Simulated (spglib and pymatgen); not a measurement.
Given:

```yaml
crystal:
  lattice:
    - [-3.66371, 3.71693, 5.25104]
    - [3.66371, -3.71693, 5.25104]
    - [3.66371, 3.71693, -5.25104]
  atoms:
    - { symbol: Cs, position: [0.12718, 0.87718, 0.25000] }
    - { symbol: Cs, position: [0.87282, 0.12282, 0.75000] }
    - { symbol: Sb, position: [0.50000, 0.50000, 0.50000] }
    - { symbol: Sb, position: [0.50000, 0.00000, 0.00000] }
    - { symbol: W, position: [0.00000, 0.50000, 0.50000] }
    - { symbol: W, position: [0.50000, 0.50000, 0.00000] }
    - { symbol: O, position: [0.57349, 0.82349, 0.75000] }
    - { symbol: O, position: [0.42651, 0.17651, 0.25000] }
    - { symbol: O, position: [0.19172, 0.44172, 0.75000] }
    - { symbol: O, position: [0.80828, 0.55828, 0.25000] }
    - { symbol: O, position: [0.56521, 0.81066, 0.12999] }
    - { symbol: O, position: [0.43479, 0.18934, 0.87001] }
    - { symbol: O, position: [0.18067, 0.43522, 0.37001] }
    - { symbol: O, position: [0.81933, 0.56478, 0.62999] }
    - { symbol: O, position: [0.43479, 0.56478, 0.24545] }
    - { symbol: O, position: [0.56521, 0.43522, 0.75455] }
    - { symbol: O, position: [0.81933, 0.18934, 0.25455] }
    - { symbol: O, position: [0.18067, 0.81066, 0.74545] }
```

Question: Find the space group, the conventional cell and the occupied Wyckoff positions.

Answer: Orthorhombic, point group mmm, Pearson symbol oI36; the primitive cell holds 18 atoms. Sites, in one of the equivalent choices of origin:

Space group Imma (No. 74); a = 7.327 Å, b = 7.434 Å, c = 10.502 Å, α = β = γ = 90.00°

```csv
atom,site,symmetry,x,y,z
Cs,4e,mm2,0.0000,0.2500,0.1228
Sb,4d,.2/m.,0.2500,0.2500,0.7500
W,4b,2/m..,0.0000,0.0000,0.5000
O,4e,mm2,0.0000,0.7500,0.1765
O,4e,mm2,0.0000,0.2500,0.4417
O,16j,1,0.1877,0.0577,0.6229
```

The structure is the DFT-relaxed one (GGA, GGA+U or r2SCAN) of Materials Project entry mp-1540169. Analysis: spglib and pymatgen, 0.01 Å.
